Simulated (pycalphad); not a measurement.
## Freezing of Ta-Al alloys with rising Al

Computed with pycalphad from the COST 507 light-alloy database (1999), at 1 atm. No gas phase is included, though pure Al would boil below 2639 °C. These are 1990s assessments: newer ones move some temperatures and phases. Phase fractions are per mole of atoms.

Scheil-Gulliver runs (no diffusion in the solid, steps of 4 K) beside full equilibrium.

```tsv
alloy	liquidus (°C)	Scheil, half solid (°C)	Scheil, 80 % solid (°C)	Scheil, invariant end (°C)	liquid left at that end	equilibrium solidus (°C)
Ta-18.8Al (at.%)	2639	2117	1832	1547	0.09	1997
Ta-28.2Al (at.%)	…	…	…	1547	…	…
Ta-37.6Al (at.%)	1970	1792	at the invariant end	1547	0.25	1644
```

What belongs in the gaps?


- Ta-28.2Al (at.%), liquidus (°C): 2337
- Ta-28.2Al (at.%), Scheil, half solid (°C): 1946
- Ta-28.2Al (at.%), Scheil, 80 % solid (°C): 1649
- Ta-28.2Al (at.%), liquid left at that end: 0.15
- Ta-28.2Al (at.%), equilibrium solidus (°C): 1973
